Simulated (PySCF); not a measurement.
Gas-phase reaction: 2 CH3SiH3 + 3 C2H4 = 2 SiH2 + 2 C4H10 (n-butane)

Energies from PySCF, thermal terms from the rigid-rotor harmonic-oscillator model, ideal gas at 1 bar. S°(298 K) at PBE0/def2-TZVP differs from the NASA 1993 table for C4H10 (n-butane) (-9 J/mol/K); whether the harmonic model or the table's entry is off was not settled. † marks an energy on the PBE0/def2-TZVP geometry and frequencies; other levels use their own. MP2 freezes the core. 6-31G* has spherical d functions here. All species are closed-shell singlets. MP2 isn't extrapolated to the basis-set limit; its ΔH°(298 K) is 131.0 kJ in def2-SVP and 179.8 kJ in def2-TZVPP. The harmonic model lacks anharmonicity and excited electronic states, which grow with temperature; levels with a mode under 35 cm⁻¹ are left out. Internal rotation in CH3SiH3, C4H10 (n-butane) is treated as a harmonic vibration of one conformer, which makes the entropy rough.

ΔH° and ΔS° at 298 K: HF/6-31G* 144 kJ, -155 J/K; MP2/def2-SVP† 131 kJ, -152 J/K; PBE/def2-TZVP† 179 kJ, -152 J/K; PBE0/def2-TZVP 163 kJ, -152 J/K; r2SCAN/def2-TZVP† 204 kJ, -152 J/K.

### Question
With the heat capacities included, give log10 K (1 bar) at 500, 1000, 1200, 1600, 2500 K from HF/6-31G*, MP2/def2-SVP†, PBE/def2-TZVP†, PBE0/def2-TZVP, r2SCAN/def2-TZVP†.

### Answer
| T (K) | HF/6-31G* | MP2/def2-SVP† | PBE/def2-TZVP† | PBE0/def2-TZVP | r2SCAN/def2-TZVP† |
|---|---|---|---|---|---|
| 500 | -23.2 | -21.7 | -26.6 | -25.0 | -29.3 |
| 1000 | -15.8 | -15.0 | -17.5 | -16.6 | -18.8 |
| 1200 | -14.5 | -13.8 | -15.9 | -15.2 | -17.0 |
| 1600 | -13.0 | -12.4 | -14.0 | -13.5 | -14.8 |
| 2500 | -11.2 | -10.8 | -11.8 | -11.4 | -12.3 |
